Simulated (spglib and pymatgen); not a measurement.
## Mg2Al2Se5 structure problem

The cell below is in an arbitrary setting: basis, origin, orientation and order of atoms are not standard.

```yaml
crystal:
  lattice:
    - [-3.71363, 0.86986, 0.75055]
    - [-7.16395, -15.03905, 2.11655]
    - [2.28950, 16.47547, 2.30040]
  atoms:
    - { symbol: Al, position: [0.80440, 0.57807, 0.76163] }
    - { symbol: Al, position: [0.45246, 0.59668, 0.42830] }
    - { symbol: Mg, position: [0.03160, 0.01754, 0.42830] }
    - { symbol: Mg, position: [0.22526, 0.15721, 0.76163] }
    - { symbol: Se, position: [0.94437, 0.43810, 0.76163] }
    - { symbol: Se, position: [0.12843, 0.58738, 0.09496] }
    - { symbol: Se, position: [0.31249, 0.73665, 0.42830] }
    - { symbol: Se, position: [0.74018, 0.30896, 0.42830] }
    - { symbol: Se, position: [0.51668, 0.86579, 0.76163] }
```

Question: Reduce this cell to its standard setting and name the space group.

Answer: Trigonal, point group -3m, Pearson symbol hP9; the primitive cell holds 9 atoms. Sites, in one of the equivalent choices of origin:

Space group P-3m1 (No. 164); a = 3.8873 Å, b = 3.8873 Å, c = 16.3360 Å, α = 90.00°, β = 90.00°, γ = 120.00°

| atom | site | symmetry | x | y | z |
|---|---|---|---|---|---|
| Mg | 2d | 3m. | 0.6667 | 0.3333 | 0.4032 |
| Al | 2d | 3m. | 0.3333 | 0.6667 | 0.1760 |
| Se | 2d | 3m. | 0.6667 | 0.3333 | 0.1117 |
| Se | 2d | 3m. | 0.3333 | 0.6667 | 0.3159 |
| Se | 1b | -3m. | 0.0000 | 0.0000 | 0.5000 |

Coordinates from mp-29624 of the Materials Project (computed, not measured). Analysis: spglib and pymatgen, 0.01 Å.
